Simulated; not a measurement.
Input for the program: R-r2SCAN/def2-TZVPPD on PH3 (SMILES P) with ghost functions, monomers drawn apart or pushed together. Files ending in .json are basis or fitting sets from the Basis Set Exchange.

Input for the program:
```yaml
crystal:
  periodic: [false, false, false]
  atoms:
    - {symbol: P, position_ang: [-0.64709614, -0.62449912, 0.24138544]}
    - {symbol: H, position_ang: [0.13737804, 0.54746837, 0.10940676]}
    - {symbol: H, position_ang: [0.47675753, -1.48112632, 0.33871366]}
    - {symbol: H, position_ang: [-0.79517423, -0.80731467, -1.15684505]}
basis:
  gaussian:
    orbitals: def2-TZVPPD.json
    ghost_atoms:
      - {symbol: C, position_ang: [-0.42689692, -0.24093226, 3.30151962]}
      - {symbol: N, position_ang: [0.69744304, -0.04102396, 3.40315820]}
      - {symbol: H, position_ang: [-1.47167557, -0.42787860, 3.19651791]}
hamiltonian:
  xc: {name: r2SCAN}
scf: {lower_state_search: off}
```

The log:

```
WARN dft: RAYON_NUM_THREADS=2 ignored (pool sized by the plan → 2); use --threads N
Functional definition: r2SCAN
these checks for a lower state are left out or cut short: stability, starts, cluster_reference, orbital_swaps, neighbouring_geometries, increment
integrals: 0.08 GiB planned
878 factors; their error is unknown
mean field: 0.67 GiB planned
mean field evaluation 1: about -9336.1584 eV, gradient 1.4e1 eV
mean field evaluation 2: about -9336.4715 eV, gradient 1.2e1 eV
mean field evaluation 4: about -9336.8128 eV, gradient 4.3e-1 eV
mean field evaluation 8: about -9336.7927 eV, gradient 5.5e-3 eV
mean field evaluation 16: about -9336.7927 eV, gradient 2.6e-6 eV
mean field -9336.79273878 eV, -343.1208044448 hartree, gradient 2.6e-6 eV, S^2 0.000000; 0 other end points of the search recorded, 0 dependent functions left out
reference -9336.79275047 eV, -343.1208048744 hartree; 9, 9 occupied and 181, 181 virtual orbitals, 878 factors
Total energy: -9336.79275047 eV, -343.1208048744 hartree
Checks for a lower state left out: stability, starts, cluster_reference, orbital_swaps, neighbouring_geometries, increment
```

The calculation finished and met its thresholds.

Cost: roughly 5 core-seconds.
